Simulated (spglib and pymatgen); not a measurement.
```cif
data_Bi4O16V4
_chemical_formula_sum 'V4 Bi4 O16'
_space_group_name_H-M_alt 'Pbcn'
_space_group_IT_number 60
_space_group_name_Hall '-P 2n 2ab'
_cell_length_a 5.10886
_cell_length_b 12.05569
_cell_length_c 5.37160
_cell_angle_alpha 90.000
_cell_angle_beta 90.000
_cell_angle_gamma 90.000
loop_
_atom_site_label
_atom_site_type_symbol
_atom_site_symmetry_multiplicity
_atom_site_Wyckoff_symbol
_atom_site_fract_x
_atom_site_fract_y
_atom_site_fract_z
_atom_site_occupancy
V1 V 4 c 0.00000 0.39422 0.25000 1
Bi1 Bi 4 c 0.00000 0.11585 0.25000 1
O1 O 8 d 0.25592 0.46608 0.08114 1
O2 O 8 d 0.14935 0.30634 0.45609 1
```

Problem. With the formal charges V +5, Bi +3, O -2, give the electrostatic site potentials and the Ewald energy per formula unit.

Solution. Ewald energy -277.88 eV per VBiO4 (-26811 kJ/mol). Potentials: V (4c) -52.96 V, Bi (4c) -30.03 V, O (8d at 0.256, 0.466, 0.081) 26.04 V, O (8d at 0.149, 0.306, 0.456) 24.18 V (zero of potential: the cell average). This is the point-charge term alone, without repulsion, polarisation or covalency.

Structure: Materials Project mp-540864, relaxed with DFT. (spglib and pymatgen; tolerance 0.01 Å.)
